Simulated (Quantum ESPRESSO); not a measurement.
pw.x input (Quantum ESPRESSO 7.5; PBE, PseudoDojo standard norm-conserving files, scalar-relativistic):

```
&CONTROL
  calculation = 'scf'
  pseudo_dir = './pseudo'
  outdir = './out'
  tprnfor = .true.
  tstress = .true.
/
&SYSTEM
  ibrav = 0
  nat = 4
  ntyp = 3
  ecutwfc = 84.0
  ecutrho = 336.0
  occupations = 'smearing'
  smearing = 'fd'
  degauss = 0.002
  nbnd = 21
/
&ELECTRONS
  conv_thr = 4e-10
/
ATOMIC_SPECIES
O 15.9990 O.upf
K 39.0983 K.upf
Tl 204.3800 Tl.upf
CELL_PARAMETERS angstrom
  1.724378721160   0.995570518846   6.054406682000
 -1.724378721160   0.995570518846   6.054406682000
 -0.000000000000  -1.991141037693   6.054406682000
ATOMIC_POSITIONS crystal
O   0.732672697800   0.732672697800   0.732672697800
O   0.267327302200   0.267327302200   0.267327302200
K   0.500000000000   0.500000000000   0.500000000000
Tl   0.000000000000   0.000000000000   0.000000000000
K_POINTS automatic
10 10 10 0 0 0
```

End of the output:

```
     total energy              =    -247.37724814 Ry
     estimated scf accuracy    <          4.7E-09 Ry
     total energy              =    -247.37724822 Ry
     estimated scf accuracy    <          9.9E-10 Ry
     total energy              =    -247.37724822 Ry
     estimated scf accuracy    <          9.9E-10 Ry
[...]
     the Fermi energy is     8.4282 ev
!    total energy              =    -247.37724822 Ry
     estimated scf accuracy    <          2.7E-11 Ry
     smearing contrib. (-TS)   =      -0.00000000 Ry
     internal energy E=F+TS    =    -247.37724822 Ry
     The total energy is F=E-TS. E is the sum of the following terms:
     one-electron contribution =     -52.32754102 Ry
     hartree contribution      =      50.50440491 Ry
     xc contribution           =     -67.58185301 Ry
     ewald contribution        =    -177.97225910 Ry
     convergence has been achieved in  12 iterations
     Forces acting on atoms (cartesian axes, Ry/au):
     atom    1 type  1   force =     0.00000000    0.00000000    0.00522044
     atom    2 type  1   force =     0.00000000    0.00000000   -0.00522044
     atom    3 type  2   force =    -0.00000000   -0.00000000    0.00000000
     atom    4 type  3   force =     0.00000000    0.00000000   -0.00000000
     Total force =     0.007383     Total SCF correction =     0.000001
     Computing stress (Cartesian axis) and pressure
          total   stress  (Ry/bohr**3)                   (kbar)     P=       41.64
   0.00028926   0.00000000  -0.00000000           42.55        0.00       -0.00
   0.00000000   0.00028926   0.00000000            0.00       42.55        0.00
   0.00000000   0.00000000   0.00027065            0.00        0.00       39.81
```
In a gapped system the printed Fermi energy is only some level inside the gap.

Spin-orbit coupling is not included.

Geometry relaxed with PBEsol.
